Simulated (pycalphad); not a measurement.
Effect of Fe content in Al-Fe

Source of the numbers: pycalphad with the COST 507 light-alloy database (1999); pressure 1 atm. The database dates from 1999; later assessments differ in places, in temperatures and in the compounds included. Amounts are mole fractions of atoms.

Q: One of these alloys has its liquidus at 1765 K, its solidus at 1752 K, and holds BCC_B2 1.00 at 1075 K. Which?
(A) Al-48.9Fe (at.%)
(B) Al-73.35Fe (at.%)
(C) Al-36.68Fe (at.%)

A: B, Al-73.35Fe (at.%). The others: Al-36.68Fe (at.%), liquidus 1474, solidus 1432; Al-48.9Fe (at.%), liquidus 1586, solidus 1504

BCC_B2 is ordered bcc (B2).
